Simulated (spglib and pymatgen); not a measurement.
```yaml
crystal:
  lattice:
    - [0.00000, 3.03325, 3.03325]
    - [3.03325, 0.00000, 3.03325]
    - [3.03325, 3.03325, 0.00000]
  atoms:
    - { symbol: La, position: [0.00000, 0.00000, 0.00000] }
    - { symbol: P, position: [0.50000, 0.50000, 0.50000] }
```

Compute the reciprocal basis b1, b2, b3 (a_i·b_j = 2π δ_ij).

rows in 1/Å:
```
-1.0357   1.0357   1.0357
 1.0357  -1.0357   1.0357
 1.0357   1.0357  -1.0357
```

Zone volume 4.444 Å⁻³.

How many irreducible k-points remain of a Γ-centred 10×10×10 mesh, with time reversal?

47 of 1000.

Give a standard band path and its points in this reciprocal basis.

This is not unique; one that fits is the path of Hinuma et al. (seekpath, lattice type cF2): Γ–X, X–U, K–Γ, Γ–L, L–W, W–X.

| point | k1 | k2 | k3 |
|---|---|---|---|
| Γ | 0.0000 | 0.0000 | 0.0000 |
| X | 0.5000 | 0.0000 | 0.5000 |
| U | 0.6250 | 0.2500 | 0.6250 |
| K | 0.3750 | 0.3750 | 0.7500 |
| L | 0.5000 | 0.5000 | 0.5000 |
| W | 0.5000 | 0.2500 | 0.7500 |

Structure: Materials Project mp-2384, relaxed with DFT. (spglib and pymatgen; tolerance 0.01 Å.)
